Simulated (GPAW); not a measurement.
# 1 ML Fe on Cu(001), 1 substrate layers: exchange couplings by hand from total energies

Can a spin model with one coupling foretell the energy of a further order of 1 ML Fe on Cu(001), 1 substrate layers?

Main program and level: GPAW 26.7.0; PBE; plane waves with GPAW's PAW setups, scalar-relativistic.

### Step 1. Starting point

The cell holds 2 atoms: 1 Cu and 1 Fe. Its edges and angles: a = 2.556 Å, b = 2.556 Å, c = 15.782 Å, α = 90.0°, β = 90.0°, γ = 90.0°. pseudomorphic film on the substrate's lattice, hard-sphere layer spacings, unrelaxed, 14 A of vacuum. Vacuum lies along c.

### Step 2. The parallel order

All energies count from this run.

order1.py reads:

```python
import json
import numpy as np
from ase import Atoms
from ase.parallel import paropen, parprint
from gpaw import GPAW

atoms = Atoms(['Cu', 'Fe'],
    cell=[[2.556191, 0.0, 0.0],
         [0.0, 2.556191, 0.0],
         [0.0, 0.0, 15.781817]],
    scaled_positions=[[0.0, 0.0, 0.443548],
         [0.5, 0.5, 0.556452]],
    pbc=True,
    magmoms=[0.0, 2.8])
atoms.calc = GPAW(mode={'name': 'pw', 'ecut': 550},
    xc='PBE',
    kpts={'size': (10, 10, 1), 'gamma': True},
    occupations={'name': 'fermi-dirac', 'width': 0.1},
    convergence={'density': 1e-05, 'energy': 1e-05},
    maxiter=200,
    txt='order1.txt')
e = atoms.get_potential_energy(force_consistent=True)
res = {'free_energy': e, 'energy_sigma0': atoms.get_potential_energy(), 'fermi_energy': atoms.calc.get_fermi_level()}
res['moments'] = atoms.get_magnetic_moments().tolist()
res['total'] = atoms.get_magnetic_moment()
parprint('site moments (muB):', np.round(res['moments'], 3))
parprint(f"total moment: {res['total']:.3f} muB")
parprint(f'free energy: {e:.6f} eV')
atoms.calc.write('order1.gpw')
n = atoms.calc.get_pseudo_density()
up, down = (atoms.calc.get_pseudo_density(spin=i) for i in (0, 1))
np.savez('grids.npz', density=n, spin=up - down)
with paropen('results.json', 'w') as f:
    json.dump(res, f)
```

Run with:

```sh
$ OMP_NUM_THREADS=1 python3 order1.py > order1.log
```

Output:

```text
site moments (muB): [0.062 2.758]
total moment: 2.884 muB
free energy: -10.912910 eV

--- order1.txt ---
Input parameters:
  mode=PW(ecut=550),
  convergence={'density': 1e-05, 'energy': 1e-05},
  kpts=MonkhorstPack(size=(10, 10, 1), gamma=True),
  maxiter=200,
  occupations=Occupations(name='fermi-dirac', width=0.1),
  xc=XC(name='PBE')

Diagonalizing LCAO Hamiltonian
Converting LCAO to pw mode
   .-----.
  /|     |
[...]
|          5 |        -3.749 |     1.000 |        -3.212 |     1.000 |
|          6 |        -3.642 |     1.000 |        -3.023 |     1.000 |
[...]
|         14 |         3.077 |     0.000 |         3.190 |     0.000 |
|         15 |         5.005 |     0.000 |         5.053 |     0.000 |
|         16 |         5.900 |     0.000 |         6.054 |     0.000 |
|         17 |         9.039 |     0.000 |         9.100 |     0.000 |

No gap
No difference between direct/indirect transitions


[key lines of the parts left out:]
Free energy:     -10.912910
Converged in 20 steps
dipole moment: (-5.558397, -5.558397, -0.011749)  # |e|*Ang
Fermi level: -1.254
```

Elapsed: 45 s, on 1 MPI rank of Arm Neoverse V2, shared host; peak memory 0.22 GiB.

Spin moment in the augmentation sphere by atom:

```
atom  spin moment in the augmentation sphere (μB)
 Cu1                                         0.06
 Fe2                                         2.76
```

This step gave:

| Quantity | Value |
| --- | --- |
| magnetization | 2.884 μB |
| final state | ferromagnetic |

After 20 cycles the largest moment stands at 2.76 μB.

### Step 3. The orders used for the fit

The other orders were run with the same settings, on meshes that hold the same points. Free energies (smearing 0.1 eV, its entropy term included) are divided by the number of Fe atoms; q is in fractions of the reciprocal vectors of the first run's cell.

```
            order  atoms     mesh  free energy (eV)  eV per Fe  largest moment (μB)
              F +      2  10×10×1          -10.9129   -10.9129                 2.76
AF q=(0,1/2,0) +-      4   10×5×1          -21.4601   -10.7300                 2.66
```

### Step 4. Counting neighbours

With E = −Σ J e_i·e_j over ordered pairs of unit vectors, turning a neighbour from parallel to opposed costs 2J a Fe atom. So an order lies 2 Σ n J over the parallel one, n being the opposed neighbours in each shell.

```
shell  distance (Å)  neighbours  opposed in AF q=(0,1/2,0) +-  opposed in AF q=(1/2,1/2,0) +-
   J1          2.56           4                             2                               4
   J2          3.61           4                             4                               0
```

Only J1 is kept.

### Step 5. Solving

```
2 × 2 × J1 = +182.86 meV    (AF q=(0,1/2,0) +-)
J1 = +45.72 meV
```

### Step 6. The test

The couplings now give the orders that were left out:

```
2 × 4 × (+45.72) = +365.76 meV    (AF q=(1/2,1/2,0) +-)
```

The runs themselves:

```
              order  atoms    mesh  free energy (eV)  eV per Fe  largest moment (μB)  over the parallel order (meV)  foretold (meV)
AF q=(1/2,1/2,0) +-      4  5×10×1          -21.3625   -10.6813                 2.61                        +231.66         +365.76
```

### Step 7. One more shell

The miss asks for the next shell, which takes one more order into the fit and leaves none for a test.

```
2 × 2 × J1 + 2 × 4 × J2 = +182.86 meV    (AF q=(0,1/2,0) +-)
2 × 4 × J1 = +231.66 meV    (AF q=(1/2,1/2,0) +-)
J1 = +28.96 meV
J2 = +8.38 meV
```

### Step 8. Outcome

```json
{"J1 (Fe–Fe at 2.56 Å)": "45.7 meV", "largest miss on the orders left out": "134 meV", "J1 with 2 shells": "29.0 meV", "J2 with 2 shells": "8.38 meV"}
```

The model misses the order left out by 134 meV, 58 % of the span of the orders, so it fails: these couplings alone don't describe the crystal. With the next shell added the couplings are J1 = +28.96 and J2 = +8.38 meV, untested. The first dropped shell that the test feels is J2 at 3.61 Å. The site moments spread by 5.2 % over the orders. In a metal couplings reach far, and the mesh was not tested. The couplings are effective ones: further shells with opposed neighbours are folded into them or show in the miss. No mean-field temperature is given: it needs a model that holds, an unfrustrated order and couplings in all three dimensions.

[Logs and program files are shortened in this print: banners, set-up blocks, solver, clock and traceback lines can be left out without a mark of their own.]

[Logs are printed without paths, hosts, clocks, repeated set-up lines and the standing remarks that a program may print on its own settings, such as how far it seeks lower states.]

[Hosts, paths, dates, database ids (printed as entryN), source tags and the programs' standing remarks are cut or masked in the printed files.]

[Where a cell is said to come from a database of computed structures, the database is the Materials Project.]
